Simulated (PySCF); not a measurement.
Gas-phase reaction: 3 CH3NH2 → (CH3)3N + 2 NH3

Computed with PySCF and rigid-rotor harmonic-oscillator thermochemistry at 1 bar. † marks an energy on the PBE0/def2-TZVP geometry and frequencies; other levels use their own. 6-31G* has spherical d functions here. All species are closed-shell singlets. B3LYP is the form with VWN-RPA correlation.

B3LYP/6-31G* gives ΔH°(298 K) = -33 kJ.

What do HF/6-31G*, ωB97M-V/def2-TZVP†, PBE0/def2-QZVP† give?

HF/6-31G*: -28 kJ; ωB97M-V/def2-TZVP†: -49 kJ; PBE0/def2-QZVP†: -42 kJ. For scale, ΔH°(298 K) is -33 kJ at this level, -49 kJ at ωB97M-V/def2-TZVP†, and runs from -58 to -28 kJ over the 19 levels computed († marks an energy on the PBE0/def2-TZVP geometry).
